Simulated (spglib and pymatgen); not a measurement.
# Zr2HC in P3m1

```cif
data_CHZr2
_chemical_formula_sum 'Zr2 H1 C1'
_space_group_name_H-M_alt 'P3m1'
_space_group_IT_number 156
_space_group_name_Hall 'P 3 -2"'
_cell_length_a 3.34191
_cell_length_b 3.34191
_cell_length_c 5.46510
_cell_angle_alpha 90.000
_cell_angle_beta 90.000
_cell_angle_gamma 120.000
loop_
_atom_site_label
_atom_site_type_symbol
_atom_site_symmetry_multiplicity
_atom_site_Wyckoff_symbol
_atom_site_fract_x
_atom_site_fract_y
_atom_site_fract_z
_atom_site_occupancy
Zr1 Zr 1 a 0.00000 0.00000 0.76577 1
Zr2 Zr 1 b 0.33333 0.66667 0.23473 1
H1 H 1 a 0.00000 0.00000 0.38768 1
C1 C 1 c 0.66667 0.33333 0.99582 1
```

**Question.** Decompose the zone-centre vibrations into irreducible representations and say which are IR or Raman active.

**Answer.** Point group 3m, 4 atoms in the primitive cell, 12 modes. Γ = 4A1 + 4E. Acoustic: A1 + E. IR active: 3A1 + 3E. Raman active: 3A1 + 3E. Silent: none. (Labels as in phonopy's character tables, standard setting.)

The structure is the DFT-relaxed one (GGA, GGA+U or r2SCAN) of Materials Project entry mp-1215471. Worked out with spglib and pymatgen to 0.01 Å.
